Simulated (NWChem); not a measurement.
```json
[
 {"": "A", "SMILES": "[Cl][Al]([CH]=C)[Cl]", "formula": "C2H3AlCl2", "geometry optimised at": "PBE0/def2-SVP"},
 {"": "B", "SMILES": "CBC=C", "formula": "C3H7B", "geometry optimised at": "B3LYP/6-31G* (spherical d)"},
 {"": "C", "SMILES": "[OH][TiH2][OH]", "formula": "TiH4O2", "geometry optimised at": "B3LYP/6-31G* (spherical d)"},
 {"": "D", "SMILES": "CNB(F)Cl", "formula": "CH4BClFN", "geometry optimised at": "PBE0/def2-SVP"}
]
```

### Question
Rank by dipole moment, lowest first, as NWChem gives it at PBE0/cc-pVTZ. Flexible species stand in one conformer each, which need not be the lowest.

### Answer
B (0.97 D), A (2.27 D), D (2.94 D), C (3.60 D)
